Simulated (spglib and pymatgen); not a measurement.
```cif
data_Al3Cs6O36Te9
_chemical_formula_sum 'Cs6 Al3 Te9 O36'
_space_group_name_H-M_alt 'R-3m :H'
_space_group_IT_number 166
_space_group_name_Hall '-R 3 2"'
_cell_length_a 7.31203
_cell_length_b 7.31203
_cell_length_c 17.22486
_cell_angle_alpha 90.000
_cell_angle_beta 90.000
_cell_angle_gamma 120.000
loop_
_atom_site_label
_atom_site_type_symbol
_atom_site_symmetry_multiplicity
_atom_site_Wyckoff_symbol
_atom_site_fract_x
_atom_site_fract_y
_atom_site_fract_z
_atom_site_occupancy
Cs1 Cs 6 c 0.00000 0.00000 0.12836 1
Al1 Al 3 b 0.00000 0.00000 0.50000 1
Te1 Te 9 e 0.00000 0.50000 0.00000 1
O1 O 18 h 0.07961 0.53980 0.10628 1
O2 O 18 h 0.40403 0.20202 0.02802 1
```

### Question
What layers does a cut along (001) meet, and what is the surface unit cell?

### Answer
Surface mesh 7.312 Å × 7.312 Å, angle 120.0°, area 46.30 Å². The stacking repeats (up to a lateral shift) every 5.742 Å. Layers (atoms within 0.1 Å grouped), per mesh:

```json
[
 {"layer": "1", "height (Å)": "0.00", "atoms": "O3", "gap to next (Å)": "0.38"},
 {"layer": "2", "height (Å)": "0.38", "atoms": "Cs", "gap to next (Å)": "0.66"},
 {"layer": "3", "height (Å)": "1.04", "atoms": "Al", "gap to next (Å)": "0.66"},
 {"layer": "4", "height (Å)": "1.70", "atoms": "Cs", "gap to next (Å)": "0.38"},
 {"layer": "5", "height (Å)": "2.08", "atoms": "O3", "gap to next (Å)": "1.35"},
 {"layer": "6", "height (Å)": "3.43", "atoms": "O3", "gap to next (Å)": "0.48"},
 {"layer": "7", "height (Å)": "3.91", "atoms": "Te3", "gap to next (Å)": "0.48"},
 {"layer": "8", "height (Å)": "4.39", "atoms": "O3", "gap to next (Å)": "1.35"}
]
```

Coordinates from mp-1226182 of the Materials Project (computed, not measured). By spglib and pymatgen, symprec 0.01 Å.
